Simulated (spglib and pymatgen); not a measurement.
# LaYO₃ in Pnma

```cif
data_La4O12Y4
_chemical_formula_sum 'La4 Y4 O12'
_space_group_name_H-M_alt 'Pnma'
_space_group_IT_number 62
_space_group_name_Hall '-P 2ac 2n'
_cell_length_a 6.12356
_cell_length_b 8.61090
_cell_length_c 5.91593
_cell_angle_alpha 90.000
_cell_angle_beta 90.000
_cell_angle_gamma 90.000
loop_
_atom_site_label
_atom_site_type_symbol
_atom_site_symmetry_multiplicity
_atom_site_Wyckoff_symbol
_atom_site_fract_x
_atom_site_fract_y
_atom_site_fract_z
_atom_site_occupancy
La1 La 4 c 0.04767 0.75000 0.48415 1
Y1 Y 4 a 0.00000 0.00000 0.00000 1
O1 O 8 d 0.19297 0.07092 0.69108 1
O2 O 4 c 0.06273 0.25000 0.13275 1
```

Task: Describe the stacking of atomic layers parallel to (011) and the surface mesh of an ideal cut.

Result: Surface mesh 6.124 Å × 10.447 Å, angle 90.0°, area 63.97 Å². The stacking repeats (up to a lateral shift) every 4.876 Å. Layers (atoms within 0.1 Å grouped), per mesh:

```
layer  height (Å)   atoms  formal charge  gap to next (Å)
-----  ----------  ------  -------------  ---------------
1            0.01  O2 La2             +2             0.57
2            0.57      O2             -4             0.59
3            1.16      Y2             +6             0.59
4            1.75      O2             -4             0.57
5            2.31  La2 O2             +2             0.72
6            3.03      O2             -4             0.57
7            3.60      Y2             +6             0.57
8            4.17      O2             -4             0.72
```

With formal charges La +3, Y +3, O -2: every repeat unit of whole layers carries a dipole, Tasker type III (polar); the ideal cut needs charge compensation.

Structure: Materials Project mp-10429, relaxed with DFT. (spglib and pymatgen; tolerance 0.01 Å.)
